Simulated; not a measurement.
Space group P-6m2 (No. 187); a = b = 3.591 Å, c = 3.292 Å, α = β = 90.00°, γ = 120.00°

```csv
atom,site,symmetry,x,y,z
Mg,1a,-6m2,0.0000,0.0000,0.0000
S,1f,-6m2,0.6667,0.3333,0.5000
```

Q: With the formal charges Mg +2, S -2, give the electrostatic site potentials and the Ewald energy per formula unit.

A: Ewald energy -37.48 eV per MgS (-3616 kJ/mol). Potentials: Mg (1a) -18.74 V, S (1f) 18.74 V (zero of potential: the cell average). This is the point-charge term alone, without repulsion, polarisation or covalency.

The structure was relaxed: r2SCAN, not spin-polarised, no dispersion term. The cell is a decorated prototype, which may or may not be a known phase. By spglib and pymatgen, symprec 0.01 Å.
